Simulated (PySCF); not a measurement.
Gas-phase reaction: 2 GeH2 + 3 Cl → GeH3 + GeHCl3

Method: PySCF energies plus ideal-gas RRHO corrections (1 bar). † marks an energy on the PBE0/def2-TZVP geometry and frequencies. Open shells (unrestricted): Cl (multiplicity 2), GeH3 (multiplicity 2); the rest are closed-shell singlets. Spin-orbit splitting is ignored; it lowers the true energy and changes the entropy of Cl. B3LYP is the form with VWN-RPA correlation. Ge: all electrons, no relativistic terms. GeH2, GeH3: computed as isolated molecules; such fragments, hydroxides, amides, oligomers or adducts are transient or little studied in the gas.

PBE/def2-TZVP† gives ΔH°(298 K) = -1032 kJ.

Problem. What do HF/def2-TZVP†, B3LYP/def2-TZVP†, ωB97X-V/def2-TZVP† give?

Solution. HF/def2-TZVP†: -802 kJ; B3LYP/def2-TZVP†: -948 kJ; ωB97X-V/def2-TZVP†: -1031 kJ. For scale, ΔH°(298 K) is -1032 kJ at this level, -1020 kJ at ωB97M-V/def2-TZVP†, and runs from -1200 to -751 kJ over the 20 levels computed.
